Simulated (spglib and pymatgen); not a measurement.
Space group I4/mcm (No. 140); a = b = 6.005 Å, c = 11.328 Å, α = β = γ = 90.00°

```csv
atom,site,symmetry,x,y,z
K,4a,422,0.0000,0.0000,0.2500
Au,4d,m.mm,0.0000,0.5000,0.0000
F,16l,..m,0.1631,0.3369,0.1199
```

Problem. How many optical modes are there at Γ, of which symmetry, and which show in IR and Raman spectra?

Solution. Point group 4/mmm, 12 atoms in the primitive cell, 36 modes. Γ = 2A1g + 2A2g + B1g + 2B2g + 4Eg + A1u + 4A2u + 3B1u + B2u + 6Eu. Acoustic: A2u + Eu. IR active: 3A2u + 5Eu. Raman active: 2A1g + B1g + 2B2g + 4Eg. Silent: 2A2g + A1u + 3B1u + B2u. (Labels as in phonopy's character tables, standard setting.)

Coordinates from mp-5309 of the Materials Project (computed, not measured). By spglib and pymatgen, symprec 0.01 Å.
